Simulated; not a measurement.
Computed with frozen-core CCSD(T)/def2-TZVPP // PBE0-D4/def2-TZVP run with an electronic-structure code.

Input for the program:
```yaml
crystal:
  periodic: [false, false, false]
  atoms:
    - { symbol: O, position_ang: [1.301098, -0.006234, 0.132311] }
    - { symbol: Si, position_ang: [-0.311449, -0.229927, 0.009785] }
    - { symbol: Cl, position_ang: [-1.342677, 1.484034, 0.481995] }
    - { symbol: H, position_ang: [1.717557, 0.650364, -0.428205] }
    - { symbol: H, position_ang: [-0.720706, -0.583825, -1.368806] }
    - { symbol: H, position_ang: [-0.657156, -1.273492, 0.991949] }
basis:
  gaussian: { orbitals: def2-TZVPP }
correlation:
  method: ccsd_t
```

Output:

```
Functional definition: HF
925 factors; integrals over basis functions are off by at most 1.1e-3 eV
mean field evaluation 1: about -22452.3739 eV, gradient 3.5e1 eV
mean field evaluation 2: about -22452.5529 eV, gradient 3.6e1 eV
mean field evaluation 4: about -22454.9842 eV, gradient 2.5e0 eV
mean field evaluation 8: about -22455.0178 eV, gradient 1.8e-1 eV
mean field evaluation 16: about -22453.9297 eV, gradient 2.3e1 eV
mean field -22455.01792909 eV, -825.2066883361 hartree, gradient 3.2e-6 eV, S^2 0.000000; 0 other end points of the search recorded, 0 dependent functions left out
11 core orbitals not correlated
reference -22455.01792909 eV, -825.2066883361 hartree; 10, 10 occupied and 136, 136 virtual orbitals, 925 factors
second order -15.08649695 eV of doubles, -0.00000000 eV of singles
cycle   1  -15.56440362 eV  change   -4.8e-1 eV  update   7.7e-2
cycle   2  -15.91338730 eV  change   -3.5e-1 eV  update   2.2e-2
cycle   3  -15.98351609 eV  change   -7.0e-2 eV  update   1.1e-2
cycle   4  -15.97568389 eV  change    7.8e-3 eV  update   2.2e-3
cycle   5  -15.97524245 eV  change    4.4e-4 eV  update   9.5e-4
cycle   6  -15.97547949 eV  change   -2.4e-4 eV  update   2.6e-4
cycle   7  -15.97535720 eV  change    1.2e-4 eV  update   9.4e-5
cycle   8  -15.97535661 eV  change    5.8e-7 eV  update   2.7e-5
cycle   9  -15.97536016 eV  change   -3.6e-6 eV  update   8.5e-6
perturbative correction -0.57862764 eV, -0.0212641737 hartree
Total energy: -22471.57191689 eV, -825.8150361673 hartree
```

Cost: around 40 core-seconds (rough).
